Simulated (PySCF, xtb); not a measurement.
C4H7BO, SMILES OB1CC(C)=C1. Other conformers were not sampled.

Harmonic wavenumbers (cm⁻¹) from GFN2-xTB run with xtb at its own minimum, in rising order: 56, 122, 249, 386, 387, 426, 534, 620, 752, 806, 890, 895, 951, 978, 999, 1065, 1091, 1117, 1180, 1288, 1387, 1413, 1467, 1470, 1473, 1660, 2969, 2990, 2992, 3005, 3030, 3062, 3590.

Problem. What does PBE0-D3(BJ)/def2-SVP (PySCF) give at its own minimum? (An estimate is asked for; the answer gives what the named calculation found.)

Solution. 56, 171, 273, 415, 420, 454, 525, 612, 726, 831, 913, 924, 934, 981, 994, 1098, 1111, 1124, 1182, 1308, 1382, 1415, 1439, 1440, 1506, 1660, 3043, 3056, 3109, 3123, 3165, 3211, 3901. Paired by order, the mean absolute difference is 44 cm⁻¹ and the zero-point energies are 64.8 and 66.5 kcal/mol.
